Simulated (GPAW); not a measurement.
# Work function of Mg/Au(100) at several levels

Aim: the work function of both faces of Mg/Au(100), and its spread over functionals and bases.

Calculated with GPAW 26.7.0; GPAW, PAW setups; slab in vacuum, relaxation, in the first sound run; inputs show where later runs differ.

Report form: the programs' logs are mostly left out.

## Step 1: Starting point

The cell holds 5 atoms: 4 Au and 1 Mg. Cell: a = 2.885 Å, b = 2.885 Å, c = 22.193 Å, α = 90.0°, β = 90.0°, γ = 90.0°. Vacuum lies along c.

## Step 2: Relaxation

Forces are removed first; all later runs use this geometry. The lowest 2 atoms are held at bulk positions and keep their forces.

Contents of run.py:

```python
import json
import numpy as np
from ase import Atoms
from ase.constraints import FixAtoms
from ase.optimize import BFGS
from gpaw import GPAW, PW

slab = Atoms(
    ['Au', 'Au', 'Au', 'Au', 'Mg'],
    positions=[
        [1.44250, 1.44250, 7.00000],
        [0.00000, 0.00000, 9.04000],
        [1.44250, 1.44250, 11.08000],
        [0.00000, 0.00000, 13.12000],
        [1.44250, 1.44250, 15.19311]],
    cell=[[2.885, 0.0, 0.0], [0.0, 2.885, 0.0], [0.0, 0.0, 22.19311]],
    pbc=[True, True, False])

slab.calc = GPAW(mode=PW(400), xc='PBE', kpts={'size': (11, 11, 1), 'gamma': True},
                 occupations={'name': 'fermi-dirac', 'width': 0.1}, nbands='200%',
                 convergence={'density': 1e-05}, maxiter=200,
                 poissonsolver={'dipolelayer': 'xy'},
                 symmetry={'tolerance': 1e-3, 'extra_ids': [1, 1, 0, 0, 0]}, txt='slab.txt')
result = {}
slab.set_constraint(FixAtoms([0, 1]))
path = []
opt = BFGS(slab, maxstep=0.2)
opt.attach(lambda: path.append((slab.get_potential_energy(), slab.positions.tolist(), slab.get_forces().tolist())))
result['relaxed'] = bool(opt.run(fmax=0.03, steps=40))
result['path'] = path
energy = slab.get_potential_energy()
fermi = slab.calc.get_fermi_level()
v = slab.calc.get_electrostatic_potential().mean((0, 1)) - fermi
n = slab.calc.get_pseudo_density().mean((0, 1))
L = slab.cell[2, 2]
z = np.arange(len(v)) * L / len(v)
low, high = slab.positions[:, 2].min(), slab.positions[:, 2].max()
below, above = np.interp([low - 4.8, high + 4.8], z, v)
slopes = [np.interp(x, z, np.gradient(v, z)) for x in (low - 4.8, high + 4.8)]
eps = np.array([[slab.calc.get_eigenvalues(k, s) for k in range(len(slab.calc.get_ibz_k_points()))]
                for s in range(slab.calc.get_number_of_spins())]) - fermi
top, bottom = eps[eps < 0].max(), eps[eps > 0].min()
dipole = slab.get_dipole_moment()[2]
print(f'energy {energy:.4f} eV, Fermi level {fermi:.4f} eV, dipole {dipole:.5f} e A')
print(f'potential 4.8 A off the faces, from the Fermi level: lower {below:.4f} eV, upper {above:.4f} eV')
print(f'slope of the potential there: lower {slopes[0]:.5f}, upper {slopes[1]:.5f} eV/A')
print(f'nearest levels on the mesh: {top:.4f} and {bottom:.4f} eV')
print('magnetic moment', round(slab.get_magnetic_moment(), 3))
result.update(energy=energy, fermi=fermi, dipole=dipole, below=below, above=above, slopes=slopes, edges=[top, bottom],
              z=z.tolist(), v=v.tolist(), n=n.tolist(), positions=slab.positions.tolist(),
              forces=slab.get_forces(apply_constraint=False).tolist(), moments=slab.get_magnetic_moments().tolist())
json.dump(result, open('result.json', 'w'))
```

Launch:

```bash
> OMP_NUM_THREADS=1 OPENBLAS_NUM_THREADS=1 python run.py
```

Elapsed: 22 min, on 1 thread of Arm Neoverse V1, shared host; peak memory 0.24 GiB.

Relaxation path:

```
step  energy less that of the first step (eV)  largest force (eV/Å)
   1                                   0.0000                1.0352
   2                                  -0.0158                0.9197
   3                                  -0.0750                0.4227
   4                                  -0.0784                0.4199
   5                                  -0.0883                0.2935
   6                                  -0.0946                0.2759
   7                                  -0.0985                0.2513
   8                                  -0.0999                0.2227
   9                                  -0.1029                0.1876
  10                                  -0.1083                0.2329
  11                                  -0.1150                0.2020
  12                                  -0.1191                0.1172
  13                                  -0.1206                0.0375
  14                                  -0.1208                0.0045
```

The atoms that moved most (Å):

| atom | dx | dy | dz | length |
| --- | --- | --- | --- | --- |
| Au4 | 0.000 | 0.000 | 0.318 | 0.318 |
| Mg5 | 0.000 | 0.000 | 0.180 | 0.180 |
| Au3 | 0.000 | 0.000 | 0.123 | 0.123 |

Final coordinates:

```
Au Mg
1.0
     2.88500    0.00000    0.00000
     0.00000    2.88500    0.00000
     0.00000    0.00000   22.19311
Au Mg
4 1
Cartesian
  1.4425 1.4425 7.0000
  0.0000 0.0000 9.0400
  1.4425 1.4425 11.2034
  0.0000 0.0000 13.4382
  1.4425 1.4425 15.3726
```

Numbers from this step:

| Quantity | Value |
| --- | --- |
| dipole along the normal | 0.04984 e·Å |
| levels nearest the Fermi level on the mesh | -0.08914, 0.01823 eV from the Fermi level |
| upper work function | 3.972 eV |
| lower work function | 5.067 eV |

The electrostatic potential energy of an electron (without an applied field's), less the Fermi level, planar mean oscillates, so the rows of the table below give means over windows of 2.11 Å about each position, cut where the curve ends. Its maxima inside the range that stand out by 2 % of the span (Å: eV): 1.6: 5.07, 8.0: -1.38, 10.1: -0.427, 12.4: -0.173, 14.5: -2.33. Its minima: 7.0: -19.4, 9.1: -19.7, 11.2: -19.8, 13.4: -20.3, 15.4: -10.9.

The electrostatic potential energy of an electron (without an applied field's), less the Fermi level, planar mean by z; means over each step:

| z (Å) | electrostatic potential energy of an electron (without an applied field's), less the Fermi level, planar mean (eV) |
| --- | --- |
| 1.05 | 5.02 |
| 3.17 | 5.06 |
| 5.28 | 3.54 |
| 7.39 | -9.40 |
| 9.50 | -9.18 |
| 11.61 | -9.03 |
| 13.72 | -10.1 |
| 15.83 | -4.54 |
| 17.94 | 3.64 |
| 20.05 | 3.97 |

Table of pseudo valence density, planar mean by z:

z (Å), pseudo valence density, planar mean (e/Å³) and a bar from the least value:
```
     0.00       0.00 
     0.63       0.00 
     1.27       0.00 
     1.69       0.00 
     2.32       0.00 
     2.96       0.00 
     3.59       0.00 
     4.23       0.00 
     4.65       0.00 
     5.28       0.02 
     5.92       0.14 ###
     6.55       0.61 ###########
     7.19       0.99 ##################
     7.82       0.37 #######
     8.24       0.38 #######
     8.88       1.02 ###################
     9.51       0.60 ###########
    10.15       0.28 #####
    10.78       0.66 ############
    11.20       1.12 #####################
    11.84       0.44 ########
    12.47       0.27 #####
    13.10       0.78 ##############
    13.74       0.84 ################
    14.16       0.41 #######
    14.80       0.26 #####
    15.43       1.62 ##############################
    16.06       0.11 ##
    16.70       0.04 #
    17.33       0.01 
    17.75       0.01 
    18.39       0.00 
    19.02       0.00 
    19.66       0.00 
    20.29       0.00 
    20.71       0.00 
    21.35       0.00 
    21.98       0.00
```

The relaxation lowered the energy of the cell by 0.121 eV (energies extrapolated to zero smearing; the optimiser's log prints free energies). The largest force left on a free atom is 0.0045 eV/Å.

## Step 3: The slab's potential

With the geometry fixed, the planar mean of the potential gives the vacuum level on each side.

This step: GPAW, PAW setups; slab in vacuum (GPAW 26.7.0).

Edit run.py of step 2 so:

```diff
@@ -3,4 +3,2 @@
 from ase import Atoms
-from ase.constraints import FixAtoms
-from ase.optimize import BFGS
 from gpaw import GPAW, PW
@@ -12,5 +10,5 @@
         [0.00000, 0.00000, 9.04000],
-        [1.44250, 1.44250, 11.08000],
-        [0.00000, 0.00000, 13.12000],
-        [1.44250, 1.44250, 15.19311]],
+        [1.44250, 1.44250, 11.20341],
+        [-0.00000, -0.00000, 13.43824],
+        [1.44250, 1.44250, 15.37262]],
     cell=[[2.885, 0.0, 0.0], [0.0, 2.885, 0.0], [0.0, 0.0, 22.19311]],
@@ -22,10 +20,4 @@
                  poissonsolver={'dipolelayer': 'xy'},
-                 symmetry={'tolerance': 1e-3, 'extra_ids': [1, 1, 0, 0, 0]}, txt='slab.txt')
+                 symmetry={'tolerance': 1e-3}, txt='slab.txt')
 result = {}
-slab.set_constraint(FixAtoms([0, 1]))
-path = []
-opt = BFGS(slab, maxstep=0.2)
-opt.attach(lambda: path.append((slab.get_potential_energy(), slab.positions.tolist(), slab.get_forces().tolist())))
-result['relaxed'] = bool(opt.run(fmax=0.03, steps=40))
-result['path'] = path
 energy = slab.get_potential_energy()
```

Wall time 94 s (1 thread); peak memory 0.24 GiB.

This step gave:

- dipole along the normal: 0.05013 e·Å
- levels nearest the Fermi level on the mesh: -0.08909, 0.01814 eV from the Fermi level

Table of electrostatic potential energy of an electron (without an applied field's), less the Fermi level, planar mean by z:

z (Å), electrostatic potential energy of an electron (without an applied field's), less the Fermi level, planar mean (eV) and a bar from the least value:
```
      0.0        4.5 #############################
      0.5        5.1 ##############################
      1.0        5.1 ##############################
      1.5        5.1 ##############################
      2.0        5.1 ##############################
      2.5        5.1 ##############################
      3.0        5.1 ##############################
      3.5        5.1 ##############################
      4.0        5.1 ##############################
      4.5        5.0 ##############################
      5.0        4.9 ##############################
      5.5        4.2 #############################
      6.0        1.5 ##########################
      6.5       -8.6 ##############
      7.0      -19.3 #
      7.5       -9.1 #############
      8.0       -1.4 ######################
      8.5       -8.3 ##############
      9.0      -19.6 
      9.5      -10.4 ############
     10.0       -0.9 #######################
     10.5       -4.2 ###################
     11.0      -17.4 ###
     11.5      -15.1 ######
     12.0       -2.5 #####################
     12.5       -1.0 #######################
     13.0      -11.4 ##########
     13.5      -20.0 
     14.0       -8.4 ##############
     14.5       -2.4 #####################
     15.0       -7.0 ################
     15.5      -10.4 ###########
     16.0       -3.6 ####################
     16.5        0.8 #########################
     17.0        2.8 ###########################
     17.5        3.6 ############################
     18.0        3.8 #############################
     18.5        3.9 #############################
     19.0        4.0 #############################
     19.5        4.0 #############################
     20.0        4.0 #############################
     20.5        4.0 #############################
     21.0        4.0 #############################
     21.5        4.0 #############################
     22.0        4.2 #############################
```

Pseudo valence density, planar mean against z:

```
z (Å)  pseudo valence density, planar mean (e/Å³)
 0.00                                           0
 0.63                                           0
 1.27                                      2.1e-6
 1.69                                      2.9e-6
 2.32                                      3.8e-6
 2.96                                      3.4e-5
 3.59                                      1.8e-4
 4.23                                     0.00103
 4.65                                     0.00333
 5.28                                      0.0202
 5.92                                       0.136
 6.55                                       0.613
 7.19                                       0.991
 7.82                                       0.373
 8.24                                       0.375
 8.88                                        1.02
 9.51                                       0.599
10.15                                       0.283
10.78                                       0.658
11.20                                        1.12
11.84                                       0.442
12.47                                       0.272
13.10                                       0.781
13.74                                       0.842
14.16                                       0.405
14.80                                       0.256
15.43                                        1.62
16.06                                       0.115
16.70                                      0.0404
17.33                                      0.0141
17.75                                     0.00610
18.39                                     0.00158
19.02                                      3.9e-4
19.66                                      9.5e-5
20.29                                      2.2e-5
20.71                                      8.0e-6
21.35                                      2.8e-6
21.98                                           0
```

Force by atom:

```csv
atom,x (eV/Å),y (eV/Å),z (eV/Å),size
Au1,0.000,0.000,-0.410,0.410
Au2,0.000,0.000,0.413,0.413
Au3,0.000,0.000,-0.001,0.001
Au4,0.000,0.000,0.003,0.003
Mg5,0.000,0.000,-0.005,0.005
```

The potential is flat to 0.002 eV/Å where it is read, so the vacuum is wide enough.

## Step 4: Self-consistent run: xc = "revPBE"

The same geometry under revPBE, to see how far the functional moves the levels against the vacuum.

Edit run.py of step 3 so:

```diff
@@ -16,3 +16,3 @@
 
-slab.calc = GPAW(mode=PW(400), xc='PBE', kpts={'size': (11, 11, 1), 'gamma': True},
+slab.calc = GPAW(mode=PW(400), xc='revPBE', kpts={'size': (11, 11, 1), 'gamma': True},
                  occupations={'name': 'fermi-dirac', 'width': 0.1}, nbands='200%',
```

Wall time 1.7 min (1 thread); peak memory 0.24 GiB.

Numbers from this step:

| Item | Value |
| --- | --- |
| dipole along the normal | 0.04540 e·Å |
| levels nearest the Fermi level on the mesh | -0.08500, 0.01736 eV from the Fermi level |
| upper work function | 3.911 eV |
| lower work function | 4.903 eV |

Table of electrostatic potential energy of an electron (without an applied field's), less the Fermi level, planar mean by z:

z (Å), electrostatic potential energy of an electron (without an applied field's), less the Fermi level, planar mean (eV) and a bar from the least value:
```
      0.0        4.4 #############################
      0.5        4.9 ##############################
      1.0        4.9 ##############################
      1.5        4.9 ##############################
      2.0        4.9 ##############################
      2.5        4.9 ##############################
      3.0        4.9 ##############################
      3.5        4.9 ##############################
      4.0        4.9 ##############################
      4.5        4.8 ##############################
      5.0        4.7 ##############################
      5.5        4.1 #############################
      6.0        1.4 ##########################
      6.5       -8.7 ##############
      7.0      -19.4 #
      7.5       -9.2 #############
      8.0       -1.5 ######################
      8.5       -8.4 ##############
      9.0      -19.7 
      9.5      -10.4 ############
     10.0       -1.0 #######################
     10.5       -4.3 ###################
     11.0      -17.5 ###
     11.5      -15.1 ######
     12.0       -2.6 #####################
     12.5       -1.1 #######################
     13.0      -11.4 ##########
     13.5      -20.0 
     14.0       -8.5 ##############
     14.5       -2.5 #####################
     15.0       -7.1 ################
     15.5      -10.5 ###########
     16.0       -3.7 ####################
     16.5        0.8 #########################
     17.0        2.7 ###########################
     17.5        3.5 ############################
     18.0        3.8 #############################
     18.5        3.9 #############################
     19.0        3.9 #############################
     19.5        3.9 #############################
     20.0        3.9 #############################
     20.5        3.9 #############################
     21.0        3.9 #############################
     21.5        3.9 #############################
     22.0        4.1 #############################
```

The pseudo valence density, planar mean oscillates, so the rows of the table below give means over windows of 2.11 Å about each position, cut where the curve ends. Its maxima inside the range that stand out by 2 % of the span (Å: e/Å³): 7.0: 1.11, 9.1: 1.11, 11.2: 1.12, 13.5: 1.09, 15.4: 1.62. Its minima: 8.0: 0.334, 10.1: 0.282, 12.3: 0.257, 14.6: 0.220.

The pseudo valence density, planar mean by z; means over each step:

z (Å), pseudo valence density, planar mean (e/Å³) and a bar:
```
     1.05       0.00 
     3.17       0.00 
     5.28       0.07 ###
     7.39       0.63 ##############################
     9.50       0.62 #############################
    11.61       0.61 #############################
    13.72       0.61 #############################
    15.83       0.53 #########################
    17.94       0.01 
    20.05       0.00
```

Force by atom:

```csv
atom,x (eV/Å),y (eV/Å),z (eV/Å),size
Au1,0.000,0.000,-0.558,0.558
Au2,0.000,0.000,0.426,0.426
Au3,0.000,0.000,0.008,0.008
Au4,0.000,0.000,0.007,0.007
Mg5,0.000,0.000,0.117,0.117
```

The upper face's work function is 3.911 eV, against 3.972 eV in the first plane-wave PBE run at this geometry.

## Step 5: Self-consistent run: xc = "vdW-DF2"

The same geometry under vdW-DF2, to see how far the functional moves the levels against the vacuum (the van der Waals functionals take revPBE setups).

Edit run.py of step 4 so:

```diff
@@ -16,3 +16,3 @@
 
-slab.calc = GPAW(mode=PW(400), xc='revPBE', kpts={'size': (11, 11, 1), 'gamma': True},
+slab.calc = GPAW(mode=PW(400), xc='vdW-DF2', kpts={'size': (11, 11, 1), 'gamma': True},
                  occupations={'name': 'fermi-dirac', 'width': 0.1}, nbands='200%',
```

Wall time 3.7 min (1 thread); peak memory 0.35 GiB.

Numbers from this step:

| Quantity | Value |
| --- | --- |
| dipole along the normal | 0.06030 e·Å |
| levels nearest the Fermi level on the mesh | -0.06090, 0.01985 eV from the Fermi level |
| upper work function | 4.097 eV |
| lower work function | 5.415 eV |

The upper face's work function is 4.097 eV, against 3.972 eV in the first plane-wave PBE run at this geometry.

## Step 6: Self-consistent run: xc = "RPBE"

The same geometry under RPBE, to see how far the functional moves the levels against the vacuum.

Edit run.py of step 5 so:

```diff
@@ -16,3 +16,3 @@
 
-slab.calc = GPAW(mode=PW(400), xc='vdW-DF2', kpts={'size': (11, 11, 1), 'gamma': True},
+slab.calc = GPAW(mode=PW(400), xc='RPBE', kpts={'size': (11, 11, 1), 'gamma': True},
                  occupations={'name': 'fermi-dirac', 'width': 0.1}, nbands='200%',
```

Wall time 1.7 min (1 thread); peak memory 0.24 GiB.

This step gave:

```yaml
dipole_along_the_normal: 0.04442 e·Å
levels_nearest_the_fermi_level_on_the_mesh: -0.08411, 0.01758 eV from the Fermi level
upper_work_function: 3.908 eV
lower_work_function: 4.880 eV
```

The upper face's work function is 3.908 eV, against 3.972 eV in the first plane-wave PBE run at this geometry.

## Step 7: Self-consistent run: xc = "LDA"

The same geometry under LDA, to see how far the functional moves the levels against the vacuum.

Edit run.py of step 6 so:

```diff
@@ -16,3 +16,3 @@
 
-slab.calc = GPAW(mode=PW(400), xc='RPBE', kpts={'size': (11, 11, 1), 'gamma': True},
+slab.calc = GPAW(mode=PW(400), xc='LDA', kpts={'size': (11, 11, 1), 'gamma': True},
                  occupations={'name': 'fermi-dirac', 'width': 0.1}, nbands='200%',
```

Elapsed: 95 s, on 1 thread; peak memory 0.24 GiB.

Numbers from this step:

| Item | Value |
| --- | --- |
| dipole along the normal | 0.06385 e·Å |
| levels nearest the Fermi level on the mesh | -0.09288, 0.02187 eV from the Fermi level |
| upper work function | 4.099 eV |
| lower work function | 5.493 eV |

The electrostatic potential energy of an electron (without an applied field's), less the Fermi level, planar mean oscillates, so the rows of the table below give means over windows of 2.11 Å about each position, cut where the curve ends. Its maxima inside the range that stand out by 2 % of the span (Å: eV): 1.6: 5.49, 8.0: -0.925, 10.1: 0.0235, 12.4: 0.270, 14.5: -1.97. Its minima: 7.0: -19.1, 9.1: -19.3, 11.2: -19.4, 13.4: -20.0, 15.4: -10.7.

The electrostatic potential energy of an electron (without an applied field's), less the Fermi level, planar mean by z; means over each step:

z (Å), electrostatic potential energy of an electron (without an applied field's), less the Fermi level, planar mean (eV) and a bar from the least value:
```
     1.05        5.4 ##############################
     3.17        5.5 ##############################
     5.28        4.0 ###########################
     7.39       -9.0 ##
     9.50       -8.8 ##
    11.61       -8.6 ##
    13.72       -9.8 
    15.83       -4.3 ###########
    17.94        3.8 ###########################
    20.05        4.1 ###########################
```

The upper face's work function is 4.099 eV, against 3.972 eV in the first plane-wave PBE run at this geometry.

[end of part 1 of 2]

[Logs are printed without paths, hosts, clocks, repeated set-up lines and the standing remarks that a program may print on its own settings, such as how far it seeks lower states.]

[Hosts, paths, dates, database ids (printed as entryN), source tags and the programs' standing remarks are cut or masked in the printed files.]
